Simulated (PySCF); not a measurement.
PySCF job for Be(H)(NMe2) (C2H7BeN), SMILES [BeH][N](C)C, HF/pcSseg-1. The structure is a stationary point at B3LYP-D3(BJ)/def2-SVP.

```python
import numpy as np
from pyscf import gto, scf, dft
from pyscf.prop.nmr import rhf as nmr

mol = gto.M(
    atom='''
    Be    0.00000003    0.00000000   -1.73941883
    H     0.00000005   -0.00000001   -3.06775014
    N     0.00000001    0.00000000   -0.23077416
    C     1.20861913   -0.00000000    0.57144531
    C    -1.20861916   -0.00000000    0.57144527
    H     1.26674978    0.89123858    1.22849655
    H     1.26674978   -0.89123858    1.22849655
    H     2.10849603    0.00000000   -0.06524245
    H    -1.26674982   -0.89123858    1.22849651
    H    -1.26674982    0.89123858    1.22849650
    H    -2.10849603    0.00000000   -0.06524253
    ''',
    basis='pcSseg-1',
    charge=0,
    spin=0,
    max_memory=1600,
    verbose=3,
)
mf = scf.RHF(mol)
mf.conv_tol = 1e-10
mf.max_cycle = 100
mf.kernel()
n = nmr.NMR(mf)
n.verbose = 2
n.max_cycle_cphf = 60
sigma = n.kernel()
print('atom   isotropic/ppm   span/ppm')
for i, s in enumerate(sigma):
    w = np.linalg.eigvalsh((s + s.T) / 2)
    print(f'{mol.atom_symbol(i):2s}{i + 1:3d} {w.mean():14.3f} {w[2] - w[0]:11.3f}')
```

It prints:

```
converged SCF energy = -148.869576383197
atom   isotropic/ppm   span/ppm
Be  1        101.035      73.213
H   2         28.341       6.183
N   3        221.740     143.207
C   4        154.652      53.088
C   5        154.652      53.088
H   6         29.401      11.018
H   7         29.401      11.018
H   8         28.900      10.580
H   9         29.401      11.018
H  10         29.401      11.018
H  11         28.900      10.580
```

Self-consistency was reached.

Cost: about 5 core-seconds (a rough figure).
